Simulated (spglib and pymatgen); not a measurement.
## AlH3: a form to analyse

Space group Pnnm (No. 58); a = 5.379 Å, b = 7.340 Å, c = 5.748 Å, α = β = γ = 90.00°

```
atom  site  symmetry       x       y       z
----  ----  --------  ------  ------  ------
Al      4g       ..m  0.2878  0.0857  0.0000
Al      2c     ..2/m  0.0000  0.5000  0.0000
H       8h         1  0.2972  0.0840  0.2983
H       4g       ..m  0.5982  0.1379  0.0000
H       4g       ..m  0.1743  0.3009  0.0000
H       2a     ..2/m  0.0000  0.0000  0.0000
```

Task: Compute the powder pattern for Ag Kα radiation (λ = 0.560885 Å).

Result: Simulated powder pattern, Ag Kα, λ = 0.560885 Å (kinematic, ideal powder, no thermal factors, no anomalous dispersion; the 30 strongest lines at most, above 1 %, up to 2θ = 30°):

```json
[
 {"2θ (°)": "7.11", "I/Imax (%)": "29", "hkl": "(011)"},
 {"2θ (°)": "7.41", "I/Imax (%)": "100", "hkl": "(110)"},
 {"2θ (°)": "8.19", "I/Imax (%)": "11", "hkl": "(101)"},
 {"2θ (°)": "8.76", "I/Imax (%)": "59", "hkl": "(020)"},
 {"2θ (°)": "9.29", "I/Imax (%)": "51", "hkl": "(111)"},
 {"2θ (°)": "10.62", "I/Imax (%)": "55", "hkl": "(120)"},
 {"2θ (°)": "11.20", "I/Imax (%)": "73", "hkl": "(002)"},
 {"2θ (°)": "12.01", "I/Imax (%)": "17", "hkl": "(121)"},
 {"2θ (°)": "13.44", "I/Imax (%)": "35", "hkl": "(112)"},
 {"2θ (°)": "13.93", "I/Imax (%)": "94", "hkl": "(211)"},
 {"2θ (°)": "14.24", "I/Imax (%)": "26", "hkl": "(022)"},
 {"2θ (°)": "15.45", "I/Imax (%)": "26", "hkl": "(122)"},
 {"2θ (°)": "15.52", "I/Imax (%)": "40", "hkl": "(131)"},
 {"2θ (°)": "18.42", "I/Imax (%)": "9.3", "hkl": "(113)"},
 {"2θ (°)": "18.58", "I/Imax (%)": "13", "hkl": "(140)"},
 {"2θ (°)": "18.86", "I/Imax (%)": "18", "hkl": "(301)"},
 {"2θ (°)": "19.42", "I/Imax (%)": "12", "hkl": "(141)"},
 {"2θ (°)": "20.83", "I/Imax (%)": "15", "hkl": "(321)"},
 {"2θ (°)": "21.17", "I/Imax (%)": "33", "hkl": "(213)"},
 {"2θ (°)": "21.32", "I/Imax (%)": "10", "hkl": "(240)"},
 {"2θ (°)": "21.75", "I/Imax (%)": "12", "hkl": "(142)"},
 {"2θ (°)": "22.27", "I/Imax (%)": "17", "hkl": "(133)"},
 {"2θ (°)": "22.51", "I/Imax (%)": "11", "hkl": "(004)"},
 {"2θ (°)": "22.74", "I/Imax (%)": "16", "hkl": "(051)"},
 {"2θ (°)": "23.07", "I/Imax (%)": "8.9", "hkl": "(331)"},
 {"2θ (°)": "24.15", "I/Imax (%)": "13", "hkl": "(242)"},
 {"2θ (°)": "24.74", "I/Imax (%)": "8.7", "hkl": "(303)"},
 {"2θ (°)": "24.95", "I/Imax (%)": "8.5", "hkl": "(124)"},
 {"2θ (°)": "26.29", "I/Imax (%)": "13", "hkl": "(323)+(421)"},
 {"2θ (°)": "27.85", "I/Imax (%)": "8.8", "hkl": "(053)"}
]
```

The structure is the DFT-relaxed one (GGA, GGA+U or r2SCAN) of Materials Project entry mp-570130. By spglib and pymatgen, symprec 0.01 Å.
